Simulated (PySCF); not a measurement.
Gas-phase reaction: 3 SnH2Cl2 = 2 SnHCl + 4 Cl + SnH4

Method: PySCF energies (xtb for GFN2) plus ideal-gas RRHO corrections (1 bar). † marks an energy on the PBE0/def2-TZVP geometry and frequencies; other levels use their own. Open shells (unrestricted): Cl (multiplicity 2, electronic degeneracy 6); the rest are closed-shell singlets. GFN2 has no spin-polarisation term. Spin-orbit splitting is ignored; it lowers the true energy and changes the entropy of Cl. B3LYP is the form with VWN-RPA correlation. Sn: scalar-relativistic def2 core potential, no spin-orbit coupling. SnH2Cl2, SnHCl: computed as isolated molecules; such fragments, hydroxides, amides, oligomers or adducts are transient or little studied in the gas. The harmonic model lacks anharmonicity and excited electronic states, which grow with temperature; levels with a mode under 35 cm⁻¹ are left out. Soft modes under 120 cm⁻¹ make the harmonic entropy rough for SnH2Cl2.

ΔH° and ΔS° at 298 K: B3LYP/def2-TZVP† 1122 kJ, 505 J/K; GFN2-xTB 886 kJ, 489 J/K; PBE/def2-TZVP† 1212 kJ, 505 J/K; PBE0/def2-SVP† 1194 kJ, 505 J/K; PBE0/def2-TZVP 1218 kJ, 505 J/K; r2SCAN/def2-TZVP† 1244 kJ, 505 J/K.

Task: With the heat capacities included, give log10 K (1 bar) at 1000, 1200, 1600, 1800, 2500 K from B3LYP/def2-TZVP†, GFN2-xTB, PBE/def2-TZVP†, PBE0/def2-SVP†, PBE0/def2-TZVP, r2SCAN/def2-TZVP†.

Result: 
```tsv
T (K)	B3LYP/def2-TZVP†	GFN2-xTB	PBE/def2-TZVP†	PBE0/def2-SVP†	PBE0/def2-TZVP	r2SCAN/def2-TZVP†
1000	-32.3	-21.1	-37.1	-36.1	-37.4	-38.8
1200	-22.6	-13.5	-26.6	-25.8	-26.8	-28.0
1600	-10.6	-4.1	-13.5	-12.9	-13.7	-14.6
1800	-6.5	-1.0	-9.2	-8.7	-9.3	-10.1
2500	2.4	6.0	0.5	0.9	0.4	-0.2
```
